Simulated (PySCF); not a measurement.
Gas-phase reaction: 2 H2Se + C4H8 (cis-2-butene) ⇌ 2 Se(CH3)2

Computed with PySCF and rigid-rotor harmonic-oscillator thermochemistry at 1 bar. † marks an energy on the PBE0/def2-TZVP geometry and frequencies; other levels use their own. CCSD(T) freezes the core. All species are closed-shell singlets. B3LYP is the form with VWN-RPA correlation. Se: all electrons, no relativistic terms. CCSD(T) isn't extrapolated to the basis-set limit.

```tsv
level	ΔH°(298 K), kJ
B3LYP/def2-TZVP†	___
CCSD(T)/def2-SVP†	___
HF/def2-TZVP†	-20
PBE/def2-SVP	___
PBE0/def2-SVP†	-33
ωB97X-V/def2-TZVP†	-57
```

Problem. Complete the blanks.

Solution. 
- B3LYP/def2-TZVP†, ΔH°(298 K), kJ: -32
- CCSD(T)/def2-SVP†, ΔH°(298 K), kJ: 6
- PBE/def2-SVP, ΔH°(298 K), kJ: -32
